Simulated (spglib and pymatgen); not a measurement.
## Sc2C: a form to analyse

```
CELL_PARAMETERS angstrom
      3.33284     0.00000     0.00000
     -1.66642     2.88632     0.00000
      0.00000     0.00000     5.64987
ATOMIC_POSITIONS crystal
  Sc 0.66667 0.33333 0.71756
  Sc 0.33333 0.66667 0.28244
  C  0.00000 0.00000 0.50000
```

Q: Convert this structure to an XYZ file.

A: 
```xyz
3
Lattice="3.3328 0.0000 0.0000 -1.6664 2.8863 0.0000 0.0000 0.0000 5.6499" Properties=species:S:1:pos:R:3 pbc="T T T"
Sc     1.6664     0.9621     4.0541
Sc     0.0000     1.9242     1.5957
C      0.0000     0.0000     2.8249
```

Structure: Materials Project mp-29941, relaxed with DFT. Worked out with spglib and pymatgen to 0.01 Å.
